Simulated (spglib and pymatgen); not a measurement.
## PNO: one structure

Space group Cc (No. 9); a = 6.5560 Å, b = 6.5722 Å, c = 4.6200 Å, α = γ = 90.00°, β = 130.96°

```csv
atom,site,symmetry,x,y,z
P,4a,1,0.3704,0.6400,0.0002
N,4a,1,0.0627,0.3198,0.2496
O,4a,1,0.4419,0.4412,0.2502
```

List the strongest reflections for Mo Kα radiation (λ = 0.71073 Å).

Simulated powder pattern, Mo Kα, λ = 0.71073 Å (kinematic, ideal powder, no thermal factors, no anomalous dispersion; the 30 strongest lines at most, above 1 %, up to 2θ = 45°):

```csv
2θ (°),d (Å),I/Imax (%),hkl
10.31,3.954,100,(110)
10.81,3.774,96,(-1 1 1)
16.51,2.475,19,(200)
17.09,2.392,33,(021)
17.64,2.318,4.7,(-2 2 1)
17.74,2.305,15,(-2 0 2)
19.28,2.122,3.9,(111)
20.25,2.021,4.2,(-3 1 1)
20.43,2.003,6.7,(130)
21.02,1.948,5.4,(-3 1 2)
21.71,1.887,4.3,(-2 2 2)
24.98,1.643,3.3,(040)
25.11,1.635,4.1,(-4 0 2)
25.66,1.601,6.8,(310)
26.21,1.567,4.6,(131)
26.82,1.532,9.2,(-1 3 2)
27.48,1.496,7.0,(-3 1 3)
28.80,1.429,9.2,(221)
29.81,1.382,4.0,(-4 2 1)
30.09,1.369,3.1,(240)
30.27,1.361,7.7,(-2 2 3)
30.81,1.338,3.9,(-2 4 2)
31.24,1.320,3.8,(-4 2 3)
31.28,1.318,5.8,(330)+(-1 1 3)
32.30,1.278,3.8,(-5 1 2)
32.66,1.264,6.0,(-1 5 1)
33.14,1.246,3.2,(-5 1 3)
34.60,1.195,3.1,(311)
35.34,1.171,3.6,(132)
37.08,1.118,3.2,(-3 5 1)
```

The structure is the DFT-relaxed one (GGA, GGA+U or r2SCAN) of Materials Project entry mp-36066. Analysis: spglib and pymatgen, 0.01 Å.
